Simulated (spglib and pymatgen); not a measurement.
## NbBr$_{3}$O: a form to analyse

An unreduced description of a crystal follows.

```cif
data_Br12Nb4O4
_chemical_formula_sum 'Br12 Nb4 O4'
_space_group_name_H-M_alt 'P 1'
_space_group_IT_number 1
_cell_length_a 17.25001
_cell_length_b 12.51147
_cell_length_c 16.79441
_cell_angle_alpha 132.157
_cell_angle_beta 13.198
_cell_angle_gamma 125.561
loop_
_space_group_symop_operation_xyz
  'x, y, z'
loop_
_atom_site_label
_atom_site_type_symbol
_atom_site_fract_x
_atom_site_fract_y
_atom_site_fract_z
_atom_site_occupancy
Br1 Br 0.05584 0.30736 0.40627 1
Br2 Br 0.47961 0.87594 0.55060 1
Br3 Br 0.47961 0.87594 0.77618 1
Br4 Br 0.61677 0.73878 0.07044 1
Br5 Br 0.76801 0.08178 0.19362 1
Br6 Br 0.74158 0.10056 0.01373 1
Br7 Br 0.31685 0.53294 0.87036 1
Br8 Br 0.31685 0.53294 0.43894 1
Br9 Br 0.61677 0.73878 0.84486 1
Br10 Br 0.05584 0.30736 0.19947 1
Br11 Br 0.32798 0.51416 0.63413 1
Br12 Br 0.76801 0.08178 0.76220 1
Nb1 Nb 0.24540 0.05944 0.98935 1
Nb2 Nb 0.74956 0.55528 0.73311 1
Nb3 Nb 0.59314 0.30736 0.14161 1
Nb4 Nb 0.59314 0.30736 0.38953 1
O1 O 0.31047 0.53642 0.16277 1
O2 O 0.05109 0.30736 0.92215 1
O3 O 0.05109 0.30736 0.69309 1
O4 O 0.76859 0.07830 0.47559 1
```

**Question.** Determine the space group and list the independent atoms.

**Answer.** Tetragonal, point group -42m, Pearson symbol tP20; the primitive cell holds 20 atoms. Sites, in one of the equivalent choices of origin:

Space group P-42₁m (No. 113); a = b = 11.875 Å, c = 3.938 Å, α = β = γ = 90.00°

```csv
atom,site,symmetry,x,y,z
Nb,4e,..m,0.1240,0.3760,0.2022
Br,4e,..m,0.1034,0.6034,0.2605
Br,8f,1,0.1029,0.1715,0.2529
O,4e,..m,0.6145,0.1145,0.2558
```

Coordinates from mp-606393 of the Materials Project (computed, not measured). Analysis: spglib and pymatgen, 0.01 Å.
